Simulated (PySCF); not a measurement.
Gas-phase reaction: GeI4 + 2 Cl = GeCl2 + 2 I2

Method: PySCF energies plus ideal-gas RRHO corrections (1 bar). † marks an energy on the PBE0/def2-TZVP geometry and frequencies. MP2 freezes the core. Open shells (unrestricted): Cl (multiplicity 2); the rest are closed-shell singlets. Spin-orbit splitting is ignored; it lowers the true energy and changes the entropy of Cl. B3LYP is the form with VWN-RPA correlation. I: scalar-relativistic def2 core potential, no spin-orbit coupling. Ge: all electrons, no relativistic terms. MP2 isn't extrapolated to the basis-set limit.

HF/def2-TZVP† gives ΔH°(298 K) = -69 kJ.

**Question.** What do MP2/def2-SVP†, B3LYP/def2-TZVP†, ωB97M-V/def2-TZVP† give?

**Answer.** MP2/def2-SVP†: -104 kJ; B3LYP/def2-TZVP†: -237 kJ; ωB97M-V/def2-TZVP†: -215 kJ. For scale, ΔH°(298 K) is -69 kJ at this level, -215 kJ at ωB97M-V/def2-TZVP†, and runs from -324 to -69 kJ over the 17 levels computed.
